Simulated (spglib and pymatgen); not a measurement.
```
K2AgMoF6
1.0
    0.00000     4.47818     4.47818
    4.47818     0.00000     4.47818
    4.47818     4.47818     0.00000
K Ag Mo F
2 1 1 6
Direct
  0.25000   0.25000   0.25000
  0.75000   0.75000   0.75000
  0.50000   0.50000   0.50000
  0.00000   0.00000   0.00000
  0.23135   0.23135   0.76865
  0.76865   0.76865   0.23135
  0.76865   0.23135   0.23135
  0.23135   0.76865   0.76865
  0.23135   0.76865   0.23135
  0.76865   0.23135   0.76865
```

Task: Give the reciprocal lattice vectors (with 2π) and the volume of the Brillouin zone.

Result: rows in 1/Å:
```
-0.7015   0.7015   0.7015
 0.7015  -0.7015   0.7015
 0.7015   0.7015  -0.7015
```

Zone volume 1.381 Å⁻³.

Task: Reduce the Γ-centred 10×10×10 Monkhorst–Pack mesh by symmetry and time reversal: how many points are left?

Result: 47 of 1000.

Coordinates from mp-1110842 of the Materials Project (computed, not measured). (spglib and pymatgen; tolerance 0.01 Å.)
